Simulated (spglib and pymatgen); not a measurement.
Simulated powder pattern, Co Kα, λ = 1.79026 Å (kinematic, ideal powder, no thermal factors, no anomalous dispersion; the 14 strongest lines at most, above 1 %, up to 2θ = 90°):

| 2θ (°) | I/Imax (%) |
|---|---|
| 18.69 | 45 |
| 32.67 | 29 |
| 37.90 | 88 |
| 42.58 | 100 |
| 50.89 | 73 |
| 54.68 | 14 |
| 58.31 | 6.1 |
| 61.80 | 14 |
| 68.46 | 60 |
| 71.67 | 45 |
| 77.94 | 10 |
| 81.01 | 6.5 |
| 84.06 | 6.6 |
| 87.09 | 3.2 |

To which candidate does the pattern belong?
A. Sm(FeP3)4, Im-3 (No. 204), a = b = c = 7.7957 Å, α = β = γ = 90.00°
B. Sm2Fe4Co13, R3m, hexagonal axes (No. 160), a = b = 8.3793 Å, c = 12.3211 Å, α = β = 90.00°, γ = 120.00°
C. SmFeO3, Pnma (No. 62), a = 5.6493 Å, b = 7.7157 Å, c = 5.3885 Å, α = β = γ = 90.00°
D. SmPS, Pnma (No. 62), a = 5.5000 Å, b = 5.4459 Å, c = 17.0049 Å, α = β = γ = 90.00°

A, Sm(FeP3)4, Im-3 (No. 204), a = b = c = 7.7957 Å, α = β = γ = 90.00°

Other candidates: Sm2Fe4Co13, DFT-relaxed, Materials Project mp-1219231; SmFeO3, DFT-relaxed, Materials Project mp-20243; SmPS, DFT-relaxed, Materials Project mp-1191565.

Coordinates from mp-1105927 of the Materials Project (computed, not measured). (spglib and pymatgen; tolerance 0.01 Å.)
